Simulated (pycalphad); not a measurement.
CALPHAD calculation (pycalphad, COST 507 light-alloy database (1999)), 1 atm. The database dates from 1999; later assessments differ in places, in temperatures and in the compounds included. Kinetics are ignored, which matters at the lower temperatures.

Molar enthalpy of Ni-7.76Cu (at.%) in equilibrium (SER reference):

```tsv
T (°C)	H (kJ/mol)	phases
1627	72.32	LIQUID
1552	69.16	LIQUID
1477	66.00	LIQUID
1402	45.61	FCC_A1
1327	42.81	FCC_A1
1252	40.05	FCC_A1
1177	37.34	FCC_A1
1102	34.69	FCC_A1
1027	32.09	FCC_A1
952	29.54	FCC_A1
877	27.04	FCC_A1
802	24.59	FCC_A1
727	22.19	FCC_A1
652	19.84	FCC_A1
577	17.53	FCC_A1
502	15.26	FCC_A1
427	13.02	FCC_A1
352	10.79	FCC_A1
277	8.47	FCC_A1
```

Cooling from 1477 °C to 1402 °C, across the freezing range, releases 20.4 kJ/mol, or 345 J/g. The slope is 42 J/(mol K) in the liquid and 37 J/(mol K) just below the solidus, where it includes any heat of precipitation. Liquidus 1432 °C, solidus 1425 °C. Changes were sought between steps of 75 K, so a narrower field can be missed.

FCC_A1 is fcc.
